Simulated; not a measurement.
**What CaSiSe3 (built on the sites of a database entry of CaSiO3) distorts into**

Which phase does CaSiSe3 (built on the sites of a database entry of CaSiO3) fall into along its unstable mode, and how much energy does it gain?

Main program and level: unnamed code; DFT PBEsol, scalar-relativistic, plane waves, PAW.

Report form: the programs' logs are mostly left out.

The structure was built from a prototype and need not be the compound's stable phase.

### Step 1. Starting point

Symmetry: Pm-3m, No. 221, cubic system. Conventional cell: a = 4.849 Å, b = 4.849 Å, c = 4.849 Å, α = 90.00°, β = 90.00°, γ = 90.00°. Nearest to Ca lie 12 Se at 3.43 Å. Si has 6 Se at 2.42 Å nearest. Nearest to Se lie 2 Si at 2.42 Å and 4 Ca at 3.43 Å. Farther neighbours and most contacts between anions are not listed.

As a file:

```cif
data_structure
_symmetry_space_group_name_H-M 'Pm-3m'
_symmetry_Int_Tables_number 221
_cell_length_a 4.8490
_cell_length_b 4.8490
_cell_length_c 4.8490
_cell_angle_alpha 90.000
_cell_angle_beta 90.000
_cell_angle_gamma 90.000
_cell_volume 114.01
loop_
_atom_site_label
_atom_site_type_symbol
_atom_site_symmetry_multiplicity
_atom_site_Wyckoff_symbol
_atom_site_fract_x
_atom_site_fract_y
_atom_site_fract_z
_atom_site_occupancy
Ca1 Ca 1 b 0.50000 0.50000 0.50000 1
Si1 Si 1 a 0.00000 0.00000 0.00000 1
Se1 Se 3 d 0.00000 0.50000 0.00000 1
```

### Step 2. The dispersion

The cell comes from relaxations at this level that are not shown. Stability and thermal properties need the whole zone. Linear response on a 2×2×2 q mesh gives force constants as far as a supercell of that size would.

The input, input.yaml:

```yaml
crystal:
  lattice:
    - [4.8490180453, 0.0, 0.0]
    - [0.0, 4.8490180453, 0.0]
    - [0.0, 0.0, 4.8490180453]
  atoms:
    - { symbol: Ca, position: [0.5, 0.5, 0.5] }
    - { symbol: Si, position: [0.0, 0.0, 0.0] }
    - { symbol: Se, position: [0.0, 0.5, 0.0] }
    - { symbol: Se, position: [0.0, 0.0, 0.5] }
    - { symbol: Se, position: [0.5, 0.0, 0.0] }
kpoints:
  mp_grid: { grid: [8, 8, 8] }
hamiltonian:
  xc: pbesol
scf:
  occupations: { method: methfessel_paxton, width: 0.2 }
output:
  eigenvalues: true
phonons:
  method: dfpt
  qmesh: [2, 2, 2]
  temperatures: { t_max: 1000, t_step: 50 }
  qpath:
    path:
      - [[0.0, 0.0, 0.0], [0.0, 0.5, 0.0], [0.5, 0.5, 0.0], [0.0, 0.0, 0.0], [0.5, 0.5, 0.5], [0.0, 0.5, 0.0]]
      - [[0.5, 0.5, 0.5], [0.5, 0.5, 0.0]]
    npoints: 10
```

The run is started by

```bash
$ dft run input.yaml --threads 8 --pin off --max-ram 14336MiB --backend cpu --events-out ev --progress --plain --runs-dir out
```

Run time: 85 s. Hardware: 8 threads of Intel Xeon 6975P-C (Granite Rapids), shared host; peak memory 1.8 GiB; 10 min of CPU time.

This step gave:

```yaml
volume_per_atom: 22.80 Å³
gap_on_the_k_mesh: 0 eV
sum_rule_residual_before_enforcement: 9.37e-6 eV/Å²
lowest_frequency_on_the_path: -103.3 cm⁻¹
point_group: m-3m
highest_frequency_on_the_path_or_at_a_solved_wavevector: 324.8 cm⁻¹
highest_optical_mode_at_the_zone_centre_no_lo_to_term: 226.5 cm⁻¹
lowest_optical_zone_centre_mode: -102.5 cm⁻¹
lowest_mode_on_the_q_mesh_acoustic_modes_at_gamma_apart: -103.3 cm⁻¹
```

Frequencies (cm⁻¹) solved at each irreducible wavevector; negative means imaginary. Frequencies by wavevector, by row:

```csv
q in reciprocal lattice units,star,mode 1,mode 2,mode 3,mode 4,mode 13,mode 14,mode 15
0 0 0,1,-102.5,-102.5,-102.5,-42.2,226.5,226.5,226.5
0 0 -0.5,3,-98.7,-84.7,-72.5,-72.5,222.6,222.6,282.7
0 -0.5 -0.5,3,-103.3,-103.3,-93.6,-59.8,214.6,306.4,306.4
-0.5 -0.5 -0.5,1,-100.5,-100.5,-100.5,-69.1,324.8,324.8,324.8
```

Interpolated from a 2×2×2 q mesh. Phonon branches along the path, in cm⁻¹:

```csv
point,branch 1,branch 2,branch 3,branch 4,branch 12,branch 13,branch 14,branch 15
Γ,-102,-102,-102,-42,0,226,226,226
halfway,-92,-92,-82,-76,144,224,224,246
X,-99,-85,-72,-72,191,223,223,283
halfway,-100,-96,-85,-67,189,219,254,295
M,-103,-103,-94,-60,195,214,306,306
halfway,-94,-83,-82,-78,156,222,249,251
Γ,-102,-102,-102,-42,0,226,226,226
halfway,-91,-91,-88,-64,169,252,252,256
R,-100,-100,-100,-69,210,325,325,325
halfway,-99,-97,-88,-70,191,255,258,305
X,-99,-85,-72,-72,191,223,223,283
jump to R,-100,-100,-100,-69,210,325,325,325
halfway,-100,-100,-97,-66,201,260,316,316
M,-103,-103,-94,-60,195,214,306,306
```

Symmetry leaves 4 wavevectors to solve. The lowest mode among them, the acoustic zeros apart, lies at q = (0, -0.5, -0.5) and is imaginary, 103.3i cm⁻¹, so the energy falls along it.

### Step 3. The mode frozen in, largest atomic shift 0 Å

The mode followed lies at q = (0, -0.5, -0.5) with frequency 103.3i cm⁻¹ and is 2-fold degenerate, the softest among the wavevectors solved. At small amplitude the distorted cell has space group no. 10 by a symmetry search on the positions. The undistorted cell that holds it gives the zero of energy on the same k mesh.

System of this step: CaSiSe3 (built on the sites of a database entry of CaSiO3). It takes space group Pm-3m (No. 221, cubic). The conventional cell has a = 4.849 Å, b = 4.849 Å, c = 4.849 Å, α = 90.00°, β = 90.00°, γ = 90.00°. Nearest to Ca lie 12 Se at 3.43 Å. Nearest to Si lie 6 Se at 2.42 Å. Se has 2 Si at 2.42 Å and 4 Ca at 3.43 Å nearest. Nearest to Se lie 2 Si at 2.42 Å and 4 Ca at 3.43 Å. Farther neighbours and most contacts between anions are not listed.

The input, input.yaml:

```yaml
crystal:
  lattice:
    - [-4.8490180453, 0.0, 0.0]
    - [0.0, -4.8490180453, -4.8490180453]
    - [0.0, -4.8490180453, 4.8490180453]
  atoms:
    - { symbol: Ca, position: [0.5, 0.0, 0.5] }
    - { symbol: Ca, position: [0.5, 0.5, 0.0] }
    - { symbol: Si, position: [0.0, 0.5, 0.5] }
    - { symbol: Si, position: [0.0, 1.0, 0.0] }
    - { symbol: Se, position: [0.0, 0.25, 0.25] }
    - { symbol: Se, position: [0.0, 0.75, 0.75] }
    - { symbol: Se, position: [0.0, 0.25, 0.75] }
    - { symbol: Se, position: [0.0, 0.75, 0.25] }
    - { symbol: Se, position: [0.5, 0.5, 0.5] }
    - { symbol: Se, position: [0.5, 1.0, 1.0] }
kpoints:
  mp_grid: { grid: [8, 6, 6] }
hamiltonian:
  xc: pbesol
scf:
  occupations: { method: methfessel_paxton, width: 0.2 }
output:
  forces: true
  stress: true
  eigenvalues: true
```

Run time: 3.7 s. Hardware: 8 threads; peak memory 1.4 GiB; 27 s of CPU time.

Numbers from this step:

| Property | Result |
| --- | --- |
| pressure | -0.02450 GPa |
| energy from the undistorted cell | 0 meV/atom |

The run ends at a pressure of -0.02 GPa.

### Step 4. The mode frozen in, largest atomic shift 0.32 Å

The atoms are moved along the unstable eigenvector, the largest shift by 0.32 Å, with the cell fixed.

The input, input.yaml:

```yaml
crystal:
  lattice:
    - [-4.8490180453, 0.0, 0.0]
    - [0.0, -4.8490180453, -4.8490180453]
    - [0.0, -4.8490180453, 4.8490180453]
  atoms:
    - { symbol: Ca, position: [0.5, 0.0263610099, 0.4924907996] }
    - { symbol: Ca, position: [0.5, 0.4736389901, 0.0075092004] }
    - { symbol: Si, position: [0.0, 0.5082597204, 0.5023528649] }
    - { symbol: Si, position: [0.0, 0.9917402796, -0.0023528649] }
    - { symbol: Se, position: [0.0, 0.25, 0.25] }
    - { symbol: Se, position: [0.0, 0.75, 0.75] }
    - { symbol: Se, position: [0.0, 0.25, 0.75] }
    - { symbol: Se, position: [0.0, 0.75, 0.25] }
    - { symbol: Se, position: [0.5, 0.4551214155, 0.4872158811] }
    - { symbol: Se, position: [0.5, 1.0448785845, 1.0127841189] }
kpoints:
  mp_grid: { grid: [8, 6, 6] }
hamiltonian:
  xc: pbesol
scf:
  occupations: { method: methfessel_paxton, width: 0.2 }
output:
  forces: true
  stress: true
  eigenvalues: true
```

Elapsed: 8.9 s, on 8 threads; peak memory 1.8 GiB; 64 s of CPU time.

Numbers from this step:

| Quantity | Value |
| --- | --- |
| pressure | 0.5850 GPa |
| energy from the undistorted cell | -14.16 meV/atom |

The energy, extrapolated to zero smearing, is -14.16 meV/atom against the undistorted cell.

The run ends at a pressure of 0.58 GPa, with forces up to 0.15 eV/Å.

### Step 5. Energy along the mode, all amplitudes (two of the runs are shown above)

An imaginary frequency means negative curvature, so the energy should fall and then rise again as anharmonic terms take over.

Numbers from this step:

```
depth at the lowest point sampled  : 14.16 meV/atom
largest atomic shift at that point : 0.32 Å
```

Table of energy from the parent by largest atomic shift:

```csv
largest atomic shift (Å),energy from the parent (meV/atom)
0.000,0
0.040,-0.574
0.080,-2.17
0.140,-5.75
0.220,-10.9
0.320,-14.2
0.450,-1.13
0.600,71.9
```

Displacement at unit largest shift by atom:

```csv
atom,x (Å),y (Å),z (Å),size
Ca1,0.00,-0.29,-0.51,0.59
Ca2,0.00,0.29,0.51,0.59
Si3,0.00,-0.16,-0.09,0.18
Si4,0.00,0.16,0.09,0.18
Se5,0.00,0.00,0.00,0.00
Se6,0.00,0.00,0.00,0.00
Se7,0.00,0.00,0.00,0.00
Se8,0.00,0.00,0.00,0.00
Se9,0.00,0.87,0.49,1.00
Se10,0.00,-0.87,-0.49,1.00
```

The lowest of the steps tried is at 0.32 Å, 14.2 meV/atom below the parent; the bottom of the well need not coincide with a step.

### Step 6. Relaxation from the frozen mode

Starting from the lowest point found, all atoms and the cell are let go, so that strain and other modes of the same symmetry can join in.

Changes to input.yaml since step 4:

```diff
@@ -26 +26,6 @@
   eigenvalues: true
+relax:
+  adjacent_minimum: "off"
+  f_tol: 0.002
+  max_steps: 120
+  cell: { stress_tol: 0.03 }
```

Elapsed: 96 s, on 8 threads; peak memory 1.9 GiB.

Step by step:

```csv
step,energy less that of the first step (eV),largest force component (eV/Å),pressure (GPa),volume (Å³)
1,0.0000,0.1343,0.58,228.03
2,-0.0753,0.1758,0.15,229.36
3,-0.1672,0.2639,-0.09,230.15
4,-0.2408,0.1454,-0.43,231.24
5,-0.2794,0.1119,-0.24,230.50
6,-0.2838,0.0478,0.39,228.27
7,-0.2837,0.0971,-0.29,231.02
8,-0.2883,0.0139,-0.02,229.81
9,-0.2884,0.0028,0.00,229.76
10,-0.2884,0.0005,0.00,229.78
11*,-0.2887,0.0005,0.00,229.78
```

Relaxation steps marked * repeat the geometry before them on a plane-wave basis chosen anew for their cell, so energy and pressure can jump there.

Forces are held to the 4 operations that the run works with; a distortion that breaks them can't arise in this run.

```csv
cell as run,before,after,change
a (Å),4.849,4.577,-5.6 %
b (Å),6.858,7.087,+3.3 %
c (Å),6.858,7.087,+3.3 %
α (°),90.00,91.33,+1.5 %
volume (Å³/atom),22.80,22.98,+0.8 %
```

The atoms that moved most (Å, as changes of fractional coordinates times the final cell):

```csv
atom,dx,dy,dz,length
Se10,0.000,-0.390,0.163,0.422
Se9,0.000,0.390,-0.163,0.422
Ca2,0.000,-0.093,-0.065,0.114
Ca1,0.000,0.093,0.065,0.114
Si4,0.000,0.017,-0.030,0.035
Si3,0.000,-0.017,0.030,0.035
```

Final coordinates:

```
Ca Si Se
1.0
    -4.57672    0.00000    0.00000
     0.00000   -4.95256   -5.06882
     0.00000   -4.95251    5.06877
Ca Si Se
2 2 6
Direct
  0.50000 0.01051 0.48950
  0.50000 0.48949 0.01050
  0.00000 0.50707 0.50706
  0.00000 0.99293 0.99294
  0.00000 0.25000 0.25000
  0.00000 0.75000 0.75000
  0.00000 0.25000 0.75000
  0.00000 0.75000 0.25000
  0.50000 0.43182 0.43182
  0.50000 0.06818 0.06818
```

This step gave:

```
pressure        : -0.001689 GPa
volume per atom : 22.98 Å³
```

The distorted start has space group P2/m; the relaxation ends in Cmmm.

### Step 7. What came out

| Property | Result |
| --- | --- |
| unstable mode of the parent | q = (0, -0.5, -0.5), 103i cm⁻¹ |
| depth at the lowest point sampled | 14.2 meV/atom |
| largest atomic shift at that point | 0.32 Å |
| space group reached (within 0.01 Å) | Cmmm |
| energy gained over the parent (first relaxation, on the mesh of the frozen mode) | 43.3 meV/atom |
| volume per atom, phase reached | 23.0 Å³ |

Along this mode the structure falls into Cmmm, 43.3 meV/atom below the parent. At the parent's cell the well is 14.16 meV/atom deep on the steps tried, with its lowest point at a shift of 0.32 Å. Relaxing atoms and cell changes the gain by +29.18 meV/atom against the lowest step (energies at zero smearing). Most of the total comes from this relaxation. The modes of the phase reached were not computed on this path. Of the 6 patterns followed to their end from this parent, this one ends 186 meV/atom above the lowest, Amm2. Each path keeps the symmetry of its pattern, so a lower phase may lie along a pattern not tried. With no gap, or one that is small against the smearing, the frequencies hang on the k mesh and the smearing, most of all near Kohn anomalies. The starting cell was built on a prototype and not taken from a measurement, so the phase need not exist.

[Logs are printed without paths, hosts, clocks, repeated set-up lines and the standing remarks that a program may print on its own settings, such as how far it seeks lower states.]

[Hosts, paths, dates, database ids (printed as entryN), source tags and the programs' standing remarks are cut or masked in the printed files.]
